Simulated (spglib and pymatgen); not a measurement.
A powder of ZrNi₅ is cubic.

Simulated powder pattern, Cu Kα, λ = 1.54184 Å (kinematic, ideal powder, no thermal factors, no anomalous dispersion; the 18 strongest lines at most, above 1 %, up to 2θ = 90°):

| 2θ (°) | I/Imax (%) |
|---|---|
| 23.17 | 2.1 |
| 26.82 | 1.8 |
| 38.30 | 35 |
| 45.24 | 100 |
| 47.37 | 34 |
| 55.27 | 2.3 |
| 69.24 | 11 |
| 74.11 | 28 |
| 81.99 | 23 |

**Question.** Index the lines and give the lattice centring and cell parameters.

**Answer.** With 1/d² = (h² + k² + l²)/a², the values of sin²θ stand in the ratios 3 : 4 : 8 : 11 : 12 : 16 : 24 : 27 : 32. Centring F, a = b = c = 6.648 Å, α = β = γ = 90.00°. Lines: 23.17° (111), 26.82° (200), 38.30° (220), 45.24° (311), 47.37° (222), 55.27° (400), 69.24° (422), 74.11° (511)+(333), 81.99° (440). The structure behind the pattern has space group F-43m (No. 216); the lines alone need not fix it.

Coordinates from mp-2439 of the Materials Project (computed, not measured). Analysis: spglib and pymatgen, 0.01 Å.
